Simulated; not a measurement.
# Al(110) / 3 layers Pd(110) / Al(110): resistance against film thickness, part 2 of 2

How does the resistance across the layers grow with the film in Al(110) / 3 layers Pd(110) / Al(110)?

unnamed code; plane-wave DFT, PBE, PAW files; ballistic transport by layer matching (Landauer), zero bias; PAW set soft_1.

So far. Step 5 (With 8 layers, k-mesh 13×9×1, film layers 8): The conductance of the junction is 5.4e14 S/m², 8.5 % over the 5.0e14 S/m² of the last finished run, within the error estimates, leads' steps apart, of 8.9 and 7.7 %. The estimate from the leads' steps, 823 %, is larger still.

### Step 6. With 10 layers, k-mesh 13×9×1, film layers 10

The stack now holds 10 film layers; the k-mesh follows the cell, and the energies span -0.27 to 0.27 eV.

System of this step: Al(110) / 10 layers Pd(110) / Al(110). The cell holds 22 atoms: 12 Al and 10 Pd. Its edges and angles: a = 2.862 Å, b = 4.048 Å, c = 29.873 Å, α = 90.0°, β = 90.0°, γ = 90.0°. It derives from Al and Pd. Regions: lead, 12 atoms (12 Al); films, 10 atoms (10 Pd). The structure is stacked along c, and the current runs across the ab planes.

Contents of input.yaml:

```yaml
crystal:
  lattice:
    - [2.862347037, 0.0, 0.0]
    - [0.0, 4.04797, 0.0]
    - [0.0, 0.0, 29.8728696103]
  atoms:
    - { symbol: Al, position: [0.0, 0.0, 0.0239544031] }
    - { symbol: Al, position: [0.5, 0.5, 0.0718632092] }
    - { symbol: Al, position: [0.0, 0.0, 0.1197720153] }
    - { symbol: Al, position: [0.5, 0.5, 0.1676808214] }
    - { symbol: Al, position: [0.0, 0.0, 0.2155896276] }
    - { symbol: Al, position: [0.5, 0.5, 0.2634984337] }
    - { symbol: Pd, position: [0.0, 0.0, 0.3087075531] }
    - { symbol: Pd, position: [0.5, 0.5, 0.3512169857] }
    - { symbol: Pd, position: [0.0, 0.0, 0.3937264184] }
    - { symbol: Pd, position: [0.5, 0.5, 0.436235851] }
    - { symbol: Pd, position: [0.0, 0.0, 0.4787452837] }
    - { symbol: Pd, position: [0.5, 0.5, 0.5212547163] }
    - { symbol: Pd, position: [0.0, 0.0, 0.563764149] }
    - { symbol: Pd, position: [0.5, 0.5, 0.6062735816] }
    - { symbol: Pd, position: [0.0, 0.0, 0.6487830143] }
    - { symbol: Pd, position: [0.5, 0.5, 0.6912924469] }
    - { symbol: Al, position: [0.0, 0.0, 0.7365015663] }
    - { symbol: Al, position: [0.5, 0.5, 0.7844103724] }
    - { symbol: Al, position: [0.0, 0.0, 0.8323191786] }
    - { symbol: Al, position: [0.5, 0.5, 0.8802279847] }
    - { symbol: Al, position: [0.0, 0.0, 0.9281367908] }
    - { symbol: Al, position: [0.5, 0.5, 0.9760455969] }
kpoints:
  mp_grid: { grid: [13, 9, 1] }
hamiltonian:
  xc: pbe
  pseudopotentials: { kind: paw, paw: { folder: soft_1 } }
scf:
  occupations: { method: fermi_dirac, width: 0.1 }
output:
  transmission:
    leads: [[0, 1]]
    kmesh: [26, 18]
    e_range: [-0.27, 0.27]
    de: 0.036
  write_potential: true
  write_density: true
  volumetric_format: npy
```

Run with:

```
$ dft run input.yaml --threads 4 --pin off --max-ram 8192MiB --backend cpu --events-out ev --progress --plain --runs-dir out
```

It took 3 min on 4 threads of Intel Xeon Platinum 8559C (Emerald Rapids), shared host; peak memory 1.8 GiB.

Numbers from this step:

```yaml
free_energy: -76181.0792 eV
energy_at_zero_smearing: -76180.7864 eV
fermi_energy: 12.92 eV
step_of_the_lead_s_potential: 8.5 meV
estimated_errors_of_the_lead_s_conductance: 0, 7, 0.1 % (band edges, k-mesh, distance from neutral)
lead_conductance_per_cell: 2.173 G₀
conductance_of_the_junction: 4.83e14 S/m²
junction_conductance_per_cell: 0.7216 G₀
estimated_errors_of_the_junction_s_conductance: 1.1, 0.9, 9.1, 10925, 2.9 % (energy step, band edges, k-mesh, leads' steps, distance from neutral)
area_resistance_that_the_stack_adds_contact_term_taken_off_spin_by_spin: 1.384 fΩ m²
```

Per spin. Table of transmission, zone mean by energy, zero at the Fermi level:

| energy (eV) | transmission, zone mean |
| --- | --- |
| -0.270 | 0.709 |
| -0.234 | 0.671 |
| -0.198 | 0.650 |
| -0.162 | 0.626 |
| -0.126 | 0.603 |
| -0.090 | 0.610 |
| -0.054 | 0.642 |
| -0.018 | 0.686 |
| 0.018 | 0.765 |
| 0.054 | 0.781 |
| 0.090 | 0.838 |
| 0.126 | 0.863 |
| 0.162 | 0.860 |
| 0.198 | 0.827 |
| 0.234 | 0.822 |
| 0.270 | 0.813 |

The conductance of the junction is 4.8e14 S/m², 10 % under the 5.4e14 S/m² of the last finished run, no more than the error estimates, leads' steps apart, of 7.7 and 9.1 % together. The estimate from the leads' steps, 10925 %, is larger still.

### Step 7. All levels side by side

Times are for 4 threads of Intel Xeon Platinum 8559C (Emerald Rapids), shared host. Results by setting:

| no. | film layers | area resistance that the stack adds (contact term taken off, spin by spin) (fΩ m²) | conductance of the junction (S/m²) | time | memory (GiB) |
| --- | --- | --- | --- | --- | --- |
| 1 | 3 | 1.014 | 5.88e14 | 3.5 min | 1.2 |
| 2 | 5 | 1.282 | 5.08e14 | 1.9 min | 1.2 |
| 3 | 6 | 1.328 | 4.96e14 | 2 min | 1.2 |
| 4 | 8 | 1.167 | 5.38e14 | 2.4 min | 1.5 |
| 5 | 10 | 1.384 | 4.83e14 | 3 min | 1.8 |

### Step 8. With 5 layers

The run is repeated with changed settings as a check of sensitivity.

This step: plane-wave DFT, PBE, PAW files; ballistic transport by layer matching (Landauer), zero bias; changed: output.transmission.kmesh = [13, 9]; PAW set soft_1.

System of this step: Al(110) / 5 layers Pd(110) / Al(110). The cell holds 18 atoms: 13 Al and 5 Pd. Its edges and angles: a = 2.862 Å, b = 4.048 Å, c = 24.955 Å, α = 90.0°, β = 90.0°, γ = 90.0°. It derives from Al and Pd. Regions: lead, 13 atoms (13 Al); films, 5 atoms (5 Pd). The structure is stacked along c, and the current runs across the ab planes.

Contents of input.yaml:

```yaml
crystal:
  lattice:
    - [2.862347037, 0.0, 0.0]
    - [0.0, 4.04797, 0.0]
    - [0.0, 0.0, 24.9546494348]
  atoms:
    - { symbol: Al, position: [0.0, 0.0, 0.0286754884] }
    - { symbol: Al, position: [0.5, 0.5, 0.0860264651] }
    - { symbol: Al, position: [0.0, 0.0, 0.1433774418] }
    - { symbol: Al, position: [0.5, 0.5, 0.2007284185] }
    - { symbol: Al, position: [0.0, 0.0, 0.2580793952] }
    - { symbol: Al, position: [0.5, 0.5, 0.3154303719] }
    - { symbol: Pd, position: [0.0, 0.0, 0.3695495905] }
    - { symbol: Pd, position: [0.5, 0.5, 0.4204370511] }
    - { symbol: Pd, position: [0.0, 0.0, 0.4713245116] }
    - { symbol: Pd, position: [0.5, 0.5, 0.5222119722] }
    - { symbol: Pd, position: [0.0, 0.0, 0.5730994328] }
    - { symbol: Al, position: [0.5, 0.5, 0.6272186514] }
    - { symbol: Al, position: [0.0, 0.0, 0.6845696281] }
    - { symbol: Al, position: [0.5, 0.5, 0.7419206048] }
    - { symbol: Al, position: [0.0, 0.0, 0.7992715815] }
    - { symbol: Al, position: [0.5, 0.5, 0.8566225582] }
    - { symbol: Al, position: [0.0, 0.0, 0.9139735349] }
    - { symbol: Al, position: [0.5, 0.5, 0.9713245116] }
kpoints:
  mp_grid: { grid: [13, 9, 1] }
hamiltonian:
  xc: pbe
  pseudopotentials: { kind: paw, paw: { folder: soft_1 } }
scf:
  occupations: { method: fermi_dirac, width: 0.1 }
output:
  transmission:
    leads: [[0, 1]]
    kmesh: [13, 9]
    e_range: [-0.27, 0.27]
    de: 0.036
  write_potential: true
  write_density: true
  volumetric_format: npy
```

Run time: 33 s. Hardware: 4 threads; peak memory 1.2 GiB.

Residual by cycle:

cycle, log10 residual and a bar from the least value:
```
        1        3.8 ##############################
        2        3.0 ############################
        3        1.0 ######################
        4        1.3 #######################
        5       -0.2 ###################
        6       -1.7 ###############
        7       -2.7 ############
        8       -4.0 #########
        9       -5.6 ####
       10       -6.5 ##
       11       -7.1
```

The run finished with changed settings (output.transmission.kmesh = [13, 9]); it serves as a test.

Side by side:

```
                                                                          quantity  this run  sound run  difference
                                          ballistic conductance of the lead (S/m²)  1.489e15   1.455e15      3.4e13
                                                    lead conductance per cell (G₀)    2.2268     2.1752      0.0516
                                                conductance of the junction (S/m²)  5.079e14   5.078e14      8.0e10
                                                junction conductance per cell (G₀)   0.75951    0.75939      1.2e-4
area resistance that the stack adds (contact term taken off, spin by spin) (fΩ m²)    1.2974     1.2818      0.0156
```

### Step 9. Summary of results

| Item | Value |
| --- | --- |
| area resistance, 3 layers | 1.01 fΩ m² |
| area resistance, 5 layers | 1.28 fΩ m² |
| area resistance, 6 layers | 1.33 fΩ m² |
| area resistance, 8 layers | 1.17 fΩ m² |
| area resistance, 10 layers | 1.38 fΩ m² |

What this shows: The stack adds 1.0 fΩ m² with 3 layers and 1.4 fΩ m² with 10. From 5 layers on no step exceeds the two runs' error estimates together, as expected where only the two interfaces scatter; half the mean, 0.65 fΩ m², is a rough coherent figure for one interface. Atoms sit on ideal sites and aren't relaxed. The program's error estimates for the conductances, leads' steps apart, run from 6.9 to 9.1 %. The program's estimate of the error from the leads' steps alone runs to 10925 %, although the steps are small; only longer leads would test it. Pd(110) is stretched by 4.1 % in plane to fit Al(110), at its own atomic volume.

[Logs are printed without paths, hosts, clocks, repeated set-up lines and the standing remarks that a program may print on its own settings, such as how far it seeks lower states.]

[Hosts, paths, dates, database ids (printed as entryN), source tags and the programs' standing remarks are cut or masked in the printed files.]
